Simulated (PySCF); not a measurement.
C4H14AlN, triplet, geometry from GFN2-xTB (such geometries of metal compounds can be far from the true shape) (a higher spin typed on purpose: for a closed-shell molecule this is an excited state) (in this run its highest filled SCF level lies above zero, so its values depend strongly on the basis, on diffuse functions most of all). Base run: B3LYP/STO-3G run with PySCF.

PySCF was given this input:
```python
from pyscf import gto, scf, dft

mol = gto.Mole()
mol.atom = '''
    Al    1.26522483   -0.09768023    1.35069104
    H     0.96269110   -1.68363731    1.24854830
    H     2.76599797   -0.44413377    0.62153364
    H     2.33581031    1.11430550    0.53148215
    C    -1.98319908   -0.40032117    0.86784726
    C    -1.16589855   -0.69906139   -0.37784145
    N     0.03266084    0.13266517   -0.48253855
    C     0.85102880   -0.35309999   -1.58008628
    C    -0.31110275    1.52771331   -0.69875170
    H    -1.30145698   -0.36783149    1.72463916
    H    -2.50903594    0.54848592    0.79559903
    H    -2.71631998   -1.18700835    1.02406371
    H    -0.82274197   -1.73413215   -0.32102100
    H    -1.78476675   -0.58776105   -1.28214376
    H     1.19461224   -1.35863238   -1.34003334
    H     1.72395345    0.28686064   -1.68980496
    H     0.29735809   -0.37478621   -2.52589938
    H    -0.92675759    1.66126393   -1.59591760
    H    -0.84740729    1.91202951    0.16711028
    H     0.60654401    2.10477956   -0.80637713
'''
mol.basis = 'sto-3g'
mol.spin = 2
mol.verbose = 4
mol.build()

mf = dft.UKS(mol)
mf.xc = 'b3lyp'
mf.kernel()
```

Variants of this job, named by their change:

| change | basis functions | E (Eh) | HOMO (eV) | dipole (D) |
|---|---|---|---|---|
| base | 48 | -452.26828 | 0.62 | 4.15 |
| basis = x2c-SVPall; relativity = spin-free X2C | 158 | -458.18867 | -3.95 | 4.67 |
| basis = jorge-DZP-DKH; relativity = none | 169 | -457.84867 | -3.97 | 4.60 |
| basis = jorge-DZP-DKH; relativity = spin-free X2C | 169 | -458.43242 | -3.97 | 4.59 |
| basis = jorge-DZP-DKH; relativity = spin-free X2C; nucleus = Gaussian (with mol.nucmod = 'G') | 169 | -458.43227 | -3.97 | 4.59 |
| basis = ANO-RCC-VDZP; relativity = spin-free X2C; nucleus = Gaussian (with mol.nucmod = 'G') | 158 | -458.51489 | -3.99 | 4.59 |
| basis = ANO-RCC-VDZP; relativity = none | 158 | -457.89211 | -3.99 | 4.61 |
| basis = x2c-SVPall; relativity = none | 158 | -457.63378 | -3.95 | 4.69 |
| basis = x2c-SVPall; relativity = spin-free X2C; nucleus = Gaussian (with mol.nucmod = 'G') | 158 | -458.18854 | -3.95 | 4.67 |
| basis = ANO-RCC-VDZP; relativity = spin-free X2C | 158 | -458.51505 | -3.99 | 4.59 |

Total energies compare only within one method and basis.

Open shells are given as the SCF converged; they aren't shown to be the lowest states, and a large step between rows can be another state.

Basis sets contracted for a relativistic Hamiltonian are a mismatch without it, so the rows without relativity aren't non-relativistic limits. No row has spin-orbit coupling; sets with core potentials leave out the core electrons.
